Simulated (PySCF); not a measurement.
Gas-phase reaction: 2 NH₃ + 2 HCl + 2 SiH ⇌ 2 SiH₂ClNH₂ + H₂

Computed with PySCF (xtb for GFN2) and rigid-rotor harmonic-oscillator thermochemistry at 1 bar. † marks an energy on the PBE0/def2-TZVP geometry and frequencies; other levels use their own. Open shells (unrestricted): SiH (multiplicity 2); the rest are closed-shell singlets. GFN2 has no spin-polarisation term. Spin-orbit splitting is ignored; it lowers the true energy and changes the entropy of SiH. SiH₂ClNH₂: computed as isolated molecules; such fragments, hydroxides, amides, oligomers or adducts are transient or little studied in the gas.

r2SCAN/def2-TZVP† gives ΔH°(298 K) = -986 kJ.

Q: What do PBE0/def2-QZVP†, PBE/def2-TZVP†, GFN2-xTB give?

A: PBE0/def2-QZVP†: -935 kJ; PBE/def2-TZVP†: -925 kJ; GFN2-xTB: -1053 kJ. For scale, ΔH°(298 K) is -986 kJ at this level, -966 kJ at ωB97M-V/def2-TZVP†, and runs from -1053 to -835 kJ over the 20 levels computed.
